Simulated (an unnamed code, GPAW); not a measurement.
# C2 in line between two In chains: relaxation, then transmission at several levels, part 2 of 4

How well does C2 in line between two In chains conduct once its atoms have relaxed, and how much do cheaper levels lose?

GPAW 26.7.0 and the unnamed code; unnamed-code plane waves; relaxation of the junction with the lead ends held (the session's first sound run).

So far. Step 2 (Relaxing the atoms): The relaxation lowered the energy of the cell by 0.982 eV.

## (3) Plane-wave reference (PBE)

Plane waves give the reference curve, free of the bias of atom-centred orbitals.

This step: unnamed-code plane waves; Landauer transmission by layers, zero bias (unnamed code).

File input.yaml:

```yaml
crystal:
  lattice:
    - [9.0, 0.0, 0.0]
    - [0.0, 9.0, 0.0]
    - [0.0, 0.0, 37.7814]
  atoms:
    - { symbol: In, position: [0.5, 0.5, 0.0390403744] }
    - { symbol: In, position: [0.5, 0.5, 0.1171211231] }
    - { symbol: In, position: [0.5, 0.5, 0.1952018718] }
    - { symbol: In, position: [0.5, 0.5, 0.2732826205] }
    - { symbol: In, position: [0.6169184907, 0.47352573, 0.351055734] }
    - { symbol: In, position: [0.4581572337, 0.5044029914, 0.4267010165] }
    - { symbol: C, position: [0.5084582357, 0.4926633964, 0.4835193111] }
    - { symbol: C, position: [0.5062894868, 0.4905788058, 0.5165828112] }
    - { symbol: In, position: [0.5217097436, 0.5378696656, 0.5734750313] }
    - { symbol: In, position: [0.4687324481, 0.3843369338, 0.6489716052] }
    - { symbol: In, position: [0.5, 0.5, 0.7267173795] }
    - { symbol: In, position: [0.5, 0.5, 0.8047981282] }
    - { symbol: In, position: [0.5, 0.5, 0.8828788769] }
    - { symbol: In, position: [0.5, 0.5, 0.9609596256] }
kpoints:
  mp_grid: { grid: [1, 1, 2] }
hamiltonian:
  xc: pbe
scf:
  occupations: { method: fermi_dirac, width: 0.1 }
output:
  transmission:
    leads: [[0, 1]]
    e_range: [-2, 2]
    de: 0.025
    kmesh: [1, 1]
    reduced_basis: true
  write_potential: true
  write_density: true
  volumetric_format: npy
  elf: true
```

Started as:

```sh
$ dft run input.yaml --threads 4 --pin off --max-ram 8192MiB --backend cpu --events-out ev --progress --plain --runs-dir out
```

Numbers of over 12 decimals in the logs are rounded to 6 here.

Output:

```text
[...]
Crystal: 14 atoms, lattice volume = 3060.293 Å³
Basis set: ecut = 420 eV, 59707 PW (Γ)
Bands: 99, of which v1, the nominal top of the filled ones, is band 82 counted from 1 (81 counted from 0)
Symmetry: 1 space group operations
[...]
k-points: 2
[...]
SCF iter   1: F=—  HF=-67659.322886 eV  |F-HF|=—  |Δ(HF+E_count)|=         —  Δρ=1.51e-3  dr2=2.08e0  ethr=1.77e-3  ⟨swp⟩=6.5  Hψ=697  notcnv=0
[...]
SCF iter  11: F=-67659.222011 eV  HF=-67659.222011 eV  |F-HF|=1.66e-8  |Δ(HF+E_count)|=   6.10e-9  Δρ=5.56e-7  dr2=3.14e-8  ethr=6.10e-11  ⟨swp⟩=7.0  Hψ=474  notcnv=0
SCF 1 converged in 11 iterations: F = -67659.222011 eV  dr2 = 3.14e-8
[...]
transmission: 47 of 282 steps passed
transmission: 94 of 282 steps passed
[...]
transmission: 282 of 282 steps passed
WARN: The output density's exchange-correlation potential varies sharply where the density is thin. Do not read a vacuum level from v_tot or v_xc, or from such a field of the output density. On a cell that repeats whose density bears no net charge and no dipole along the vacuum's axis use v_es (v_loc + v_h of the components); under efield.dipole_correction with no amplitude use v_es + v_field, which holds any externa [...]
SCF converged after 11 iterations
Free energy (F): -67659.222011 eV
[...]
Internal energy: -67658.432510 eV  (E = F + TS)
E sigma→0 (E₀):  -67658.827260 eV
Entropy (-TS):   -0.789501 eV (-56.393 meV/atom)
Fermi energy:    -1.920228 eV
[...]
--- Band table (eV) ---
  k-point 0: bands = [... 78 lower, -2.1160, -2.0601, -2.0551, -1.9429, -1.9309, -1.7971, -1.7783, -1.5000, ... 13 higher]
  k-point 1: bands = [... 78 lower, -2.1140, -2.0571, -2.0538, -1.9564, -1.9484, -1.7583, -1.7343, -1.5895, ... 13 higher]
--- Transmission ---
  basis      : 717 plane waves across, 47 finite elements along
  points     : 1, standing for a mesh of 1 x 1
  filling    : by the input's occupations and mesh, since the crystals that have channels conduct as metals do. If one of these is a semiconductor, that mesh has misplaced its level
  energies   : 161 from -2.000000 to 2.000000 eV about the Fermi level, 0.025000 eV apart; the leads are filled to 0.000000 eV, and channels, transmission and decay are at 0.000000 eV
  crystal 0  : In1, at the sites [0, 1], period 2.9500 Å, over 23.60 Å; its Hamiltonian steps by up to 31.0 meV: too much for a lead, lay more layers or, if its atoms are ordered, name the step of that order
    offset         : up to 0.0000 Å between an atom of the period and one for which it stands
    filled         : 24.3 meV over the level at which it is neutral
    channels       : 3.000000e0 a spin
    conductance    : 2.8680e14 S/m² at 300 K; may be off by some 0.0 % by where its bands' edges are placed, 0.1 % from the distance to neutral
  junction   : crystal 0 to crystal 0, 2.95 to 37.78 Å
    transmission   : 2.260676e-1 a spin
    error estimate : 5.807984e-5 a spin from the reduction of the transverse basis, at the most 6.730280e-4 at 1.925000 eV
    conductance    : 2.1264e13 S/m² at 300 K (2.1266e13 on every other energy)
    error estimate : 0.0 % from the energy spacing and 0.0 % from band edges of the leads and from resonances (wavevectors taken as independent; lower de), 0.0 % from the reduction of the transverse basis, 26.2 % from the steps of its leads' Hamiltonians or their offsets (lay more layers), 10.7 % from the distance to neutral
    resistance     : 4.3542e-2 Ω µm² beyond half of each lead's own
```

Run time: 85 s. Hardware: 4 threads of Arm Neoverse V1, shared host; peak memory 3.6 GiB; 3.9 min of CPU time.

Reading the cycles: dr2 is the Hartree energy of the density residual (eV), the measure of convergence; HF is the Harris–Foulkes estimate of the energy, which meets the free energy F at convergence.

This step gave:

- free energy: -67659.2220 eV
- lead level: 0 eV from the Fermi level
- transmission at the Fermi level (one spin): 0.2261
- open channels of the lead at the Fermi level (one spin): 3
- step of the potential along the lead: 31 meV
- offset of the lead: 0 Å
- filling of the lead less its bulk value, in size: 24.3 meV
- conductance: 0.2223 G₀

One spin. Table of transmission, zone mean by energy, zero at the Fermi level:

| energy (eV) | transmission, zone mean |
| --- | --- |
| -2.000 | 0.0511 |
| -1.900 | 0 |
| -1.800 | 0 |
| -1.700 | 0 |
| -1.600 | 0 |
| -1.500 | 0 |
| -1.400 | 0 |
| -1.300 | 0 |
| -1.200 | 0.00521 |
| -1.100 | 0.00787 |
| -1.000 | 0.00665 |
| -0.900 | 0.00476 |
| -0.800 | 0.00312 |
| -0.700 | 0.00191 |
| -0.600 | 0.00107 |
| -0.500 | 5.4e-4 |
| -0.400 | 2.2e-4 |
| -0.300 | 6.0e-5 |
| -0.200 | 2.8e-6 |
| -0.100 | 0.112 |
| 0.000 | 0.226 |
| 0.100 | 0.306 |
| 0.200 | 0.397 |
| 0.300 | 0.522 |
| 0.400 | 0.669 |
| 0.500 | 0.813 |
| 0.600 | 0.938 |
| 0.700 | 1.05 |
| 0.800 | 1.16 |
| 0.900 | 1.25 |
| 1.000 | 1.31 |
| 1.100 | 1.34 |
| 1.125 | 1.34 |
| 1.200 | 1.33 |
| 1.300 | 1.31 |
| 1.400 | 1.29 |
| 1.500 | 1.27 |
| 1.600 | 1.23 |
| 1.700 | 1.15 |
| 1.800 | 0.996 |
| 1.900 | 0.793 |
| 2.000 | 0.601 |

One spin. The open channels, zone mean by energy, zero at the Fermi level:

| energy (eV) | open channels, zone mean |
| --- | --- |
| -2.000 | 1 |
| -1.900 | 0 |
| -1.800 | 0 |
| -1.700 | 0 |
| -1.600 | 0 |
| -1.500 | 0 |
| -1.400 | 0 |
| -1.300 | 0 |
| -1.200 | 1 |
| -1.100 | 1 |
| -1.000 | 1 |
| -0.900 | 1 |
| -0.800 | 1 |
| -0.700 | 1 |
| -0.600 | 1 |
| -0.500 | 1 |
| -0.400 | 1 |
| -0.300 | 1 |
| -0.200 | 1 |
| -0.100 | 3 |
| 0.000 | 3 |
| 0.100 | 3 |
| 0.200 | 3 |
| 0.300 | 3 |
| 0.400 | 3 |
| 0.500 | 3 |
| 0.600 | 3 |
| 0.700 | 3 |
| 0.800 | 3 |
| 0.900 | 3 |
| 1.000 | 3 |
| 1.100 | 3 |
| 1.200 | 3 |
| 1.300 | 3 |
| 1.400 | 3 |
| 1.500 | 3 |
| 1.600 | 3 |
| 1.700 | 3 |
| 1.800 | 3 |
| 1.900 | 3 |
| 2.000 | 3 |

Crystal 0, spin -, k parallel (0, 0); distinct values, listed up to 1.5 1/Å. The Im kz of the slowest decaying states by energy, zero at the Fermi level:

| energy (eV) | decay 1 (Å⁻¹) | decay 2 (Å⁻¹) | decay 3 (Å⁻¹) | decay 4 (Å⁻¹) |
| --- | --- | --- | --- | --- |
| -2.000 | 0.629 | 0.629 | 1.10 | 1.22 |
| -1.800 | 0.0357 | 0.595 | 0.596 | 1.08 |
| -1.600 | 0.0401 | 0.559 | 0.559 | 1.05 |
| -1.400 | 0.0320 | 0.520 | 0.520 | 1.03 |
| -1.200 | 0.477 | 0.477 | 0.999 | 1.13 |
| -1.000 | 0.429 | 0.429 | 0.971 | 1.11 |
| -0.800 | 0.374 | 0.374 | 0.943 | 1.08 |
| -0.600 | 0.308 | 0.309 | 0.914 | 1.06 |
| -0.400 | 0.223 | 0.224 | 0.884 | 1.03 |
| -0.200 | 0.0637 | 0.0667 | 0.853 | 1.01 |
| 0.000 | 0.821 | 0.979 | 1.10 | 1.10 |
| 0.200 | 0.788 | 0.951 | 1.08 | 1.08 |
| 0.400 | 0.753 | 0.923 | 1.05 | 1.05 |
| 0.600 | 0.717 | 0.894 | 1.03 | 1.03 |
| 0.800 | 0.678 | 0.863 | 1.01 | 1.01 |
| 1.000 | 0.637 | 0.832 | 0.981 | 0.981 |
| 1.200 | 0.594 | 0.799 | 0.956 | 0.956 |
| 1.400 | 0.547 | 0.765 | 0.930 | 0.930 |
| 1.600 | 0.495 | 0.730 | 0.902 | 0.903 |
| 1.800 | 0.438 | 0.692 | 0.872 | 0.875 |
| 2.000 | 0.372 | 0.653 | 0.840 | 0.847 |

Crystal 0, spin -, k parallel (0, 0). Table of Re kz of states that move upwards by energy, zero at the Fermi level:

| energy (eV) | channel 1 (Å⁻¹) | channel 2 (Å⁻¹) | channel 3 (Å⁻¹) |
| --- | --- | --- | --- |
| -2.000 | 1.06 | - | - |
| -1.800 | - | - | - |
| -1.600 | - | - | - |
| -1.400 | - | - | - |
| -1.200 | -1.04 | - | - |
| -1.000 | -1.01 | - | - |
| -0.800 | -0.989 | - | - |
| -0.600 | -0.967 | - | - |
| -0.400 | -0.947 | - | - |
| -0.200 | -0.927 | - | - |
| 0.000 | -0.907 | 0.205 | 0.206 |
| 0.200 | -0.888 | 0.298 | 0.299 |
| 0.400 | -0.869 | 0.369 | 0.370 |
| 0.600 | -0.851 | 0.430 | 0.430 |
| 0.800 | -0.833 | 0.483 | 0.484 |
| 1.000 | -0.815 | 0.532 | 0.532 |
| 1.200 | -0.798 | 0.577 | 0.578 |
| 1.400 | -0.780 | 0.620 | 0.620 |
| 1.600 | -0.763 | 0.661 | 0.661 |
| 1.800 | -0.746 | 0.700 | 0.700 |
| 2.000 | -0.729 | 0.738 | 0.738 |

The electrostatic potential energy of an electron (with the applied field's), less the Fermi level, planar mean oscillates, so the rows of the table below give means over windows of 2.95 Å about each position, cut where the curve ends. Its maxima inside the range that stand out by 2 % of the span (Å: eV): 3.0: 3.27, 5.9: 3.28, 8.9: 3.22, 11.8: 3.08, 14.8: 3.08, 17.6: 3.41, 18.9: 3.58, 20.2: 3.41, 23.0: 3.07, 26.0: 3.08, 28.9: 3.22, 31.9: 3.28, 34.8: 3.27. Its minima: 1.5: 1.56, 4.4: 1.56, 7.4: 1.54, 10.3: 1.42, 13.3: 1.35, 16.1: 1.40, 18.3: 2.84, 19.6: 2.84, 21.7: 1.40, 24.5: 1.36, 27.5: 1.42, 30.4: 1.54, 33.4: 1.56, 36.3: 1.56.

Electrostatic potential energy of an electron (with the applied field's), less the Fermi level, planar mean against z; means over each step:

| z (Å) | electrostatic potential energy of an electron (with the applied field's), less the Fermi level, planar mean (eV) |
| --- | --- |
| 1.48 | 2.47 |
| 4.43 | 2.48 |
| 7.38 | 2.46 |
| 10.33 | 2.35 |
| 13.28 | 2.28 |
| 16.23 | 2.39 |
| 19.18 | 3.16 |
| 22.13 | 2.32 |
| 25.08 | 2.28 |
| 28.03 | 2.37 |
| 30.98 | 2.47 |
| 33.93 | 2.48 |
| 36.88 | 2.25 |

The valence density, planar mean oscillates, so the rows of the table below give means over windows of 2.95 Å about each position, cut where the curve ends. Its maxima inside the range that stand out by 2 % of the span (Å: e/Å³): 1.5: 0.145, 4.4: 0.144, 7.4: 0.144, 10.3: 0.144, 13.3: 0.144, 16.1: 0.143, 19.0: 0.0434, 21.7: 0.143, 24.5: 0.144, 27.5: 0.144, 30.4: 0.144, 33.4: 0.144, 36.3: 0.145. Its minima: 3.0: 0.0116, 5.9: 0.0119, 8.9: 0.0120, 11.8: 0.0116, 14.6: 0.0128, 17.3: 0.0170, 20.5: 0.0170, 23.2: 0.0128, 26.0: 0.0116, 28.9: 0.0120, 31.9: 0.0119, 34.8: 0.0116.

Table of valence density, planar mean by z; means over each step:

| z (Å) | valence density, planar mean (e/Å³) |
| --- | --- |
| 1.48 | 0.0544 |
| 4.43 | 0.0544 |
| 7.38 | 0.0545 |
| 10.33 | 0.0544 |
| 13.28 | 0.0544 |
| 16.23 | 0.0554 |
| 19.18 | 0.0352 |
| 22.13 | 0.0544 |
| 25.08 | 0.0544 |
| 28.03 | 0.0544 |
| 30.98 | 0.0545 |
| 33.93 | 0.0544 |
| 36.88 | 0.0674 |

Valence density in the ca plane at fractional y = 0.491, with atoms of In and C within 0.2 Å of it. It is the smooth field of the valence electrons, not physical close to the nuclei.

Ten steps, logarithmic in the rise over the least value, from '0' (0 e/Å³) to '9' (10 e/Å³), each cell a mean:
```
00000000000000000000000000000000000000000000
00000000000000000000000000000000000000000000
00000000000000000000000000000000000000000000
00000000000000000000000000000000000000000000
00000000000000000000000000000000000000000000
00000000011221100000000000000000000000000000
00000000123443210000000000000000000000000000
00000001236775310000000000000000011110000000
11122111258997421100000112222111123221000000
12455322247997421122212234444332345532111111
24688632235775322345433455665543468753211222
25899742223432222478754566666654478853212333
24799732111111113589964455666553357642212333
23566521100000113589863344444432234322112333
12233211000000012357642222222211111111111222
01111100000000001233321000000000000000000111
00000000000000000111100000000000000000000000
00000000000000000000000000000000000000000000
00000000000000000000000000000000000000000000
00000000000000000000000000000000000000000000
00000000000000000000000000000000000000000000
00000000000000000000000000000000000000000000
00000000000000000000000000000000000000000000
00000000000000000000000000000000000000000000
```
Columns run along c (16.0 Å, from fractional 0.24 to 0.67 of the cell), rows up along a (9.0 Å). Atoms in or near the plane, at fractional coordinates: In at (0.27, 0.50), In at (0.35, 0.62), In at (0.43, 0.46), C at (0.48, 0.51), C at (0.52, 0.51).

Electrostatic potential energy in the ca plane at fractional y = 0.491, with atoms of In and C within 0.2 Å of it. With pseudopotentials it is smooth inside the atoms' cores, unlike the true potential.

Ten even steps from '0' (-44 eV) to '9' (2 eV), each cell a mean:
```
99999999999999999999999999999999999999999999
99999999999999999999999999999999999999999999
99999999999999999999999999999999999999999999
99999999999999999999999999999999999999999999
99999999999999999999999999999999999999999999
99999999998888999999999999999999999999999999
99999999986557899999999999999999999999999999
99999999862003799999999999999999998899999999
99888899840001689999999999999999877789999999
98534689840001689887889987887788742368999989
85100278863114788753478720341168510037998888
84000058987557898510037600000048510037988767
85000168998888997300026720230168621158988656
87311479999999998400027876886789865578998767
98766789999999998631258999999999988889998888
99988999999999999876789999999999999999999989
99999999999999999998899999999999999999999999
99999999999999999999999999999999999999999999
99999999999999999999999999999999999999999999
99999999999999999999999999999999999999999999
99999999999999999999999999999999999999999999
99999999999999999999999999999999999999999999
99999999999999999999999999999999999999999999
99999999999999999999999999999999999999999999
```
Columns run along c (16.0 Å, from fractional 0.24 to 0.67 of the cell; values clipped at the 3rd and 97th percentile), rows up along a (9.0 Å). Atoms in or near the plane, at fractional coordinates: In at (0.27, 0.50), In at (0.35, 0.62), In at (0.43, 0.46), C at (0.48, 0.51), C at (0.52, 0.51).

ELF in the ca plane at fractional y = 0.491, with atoms of In and C within 0.2 Å of it. It is the smooth field of the valence electrons, not physical close to the nuclei.

Ten even steps from '0' (0.00) to '9' (0.89), each cell a mean:
```
00000000000000000000000000000000000000000000
00000000001222210000000000000000000000000000
00000000023445432100000000000000000000000000
00000000135666653100000000000000000010000000
00000001345566764200000000000000001221000000
11110012444445665210000011111000012333100000
11222113433333565310000122222110013455310000
32233333333113355321001454444431123455421011
33323344331002344332114777666663222335521122
43333334331002344332225998887885233334532222
43211234432223244333225984895696221134532222
33100134432332344321124971782496210133532232
43100235532222354300013984895697222234432333
43322335532111465310022787888896223334432232
43333345421001576432222466677774222334333223
34433454310001587533322234445542112333223333
23344443210001588764431111222210001221122333
11222221100001489876531000111100000000011222
01111110000000368887531000000000000000001111
00000000000000257776420000000000000000000000
00000000000000023544210000000000000000000000
00000000000000000011100000000000000000000000
00000000000000000000000000000000000000000000
00000000000000000000000000000000000000000000
```
Columns run along c (16.0 Å, from fractional 0.24 to 0.67 of the cell), rows up along a (9.0 Å). Atoms in or near the plane, at fractional coordinates: In at (0.27, 0.50), In at (0.35, 0.62), In at (0.43, 0.46), C at (0.48, 0.51), C at (0.52, 0.51).

The largest of the program's own error estimates on the conductance is 26 %. T at the Fermi level is 0.226; the potential still steps by 31 meV from one lead period to the next, more than the program accepts for a lead, so the cell is too short for a firm reference, and the program's own error estimates apply.

[end of part 2 of 4]

[Logs are printed without paths, hosts, clocks, repeated set-up lines and the standing remarks that a program may print on its own settings, such as how far it seeks lower states.]

[Hosts, paths, dates, database ids (printed as entryN), source tags and the programs' standing remarks are cut or masked in the printed files.]
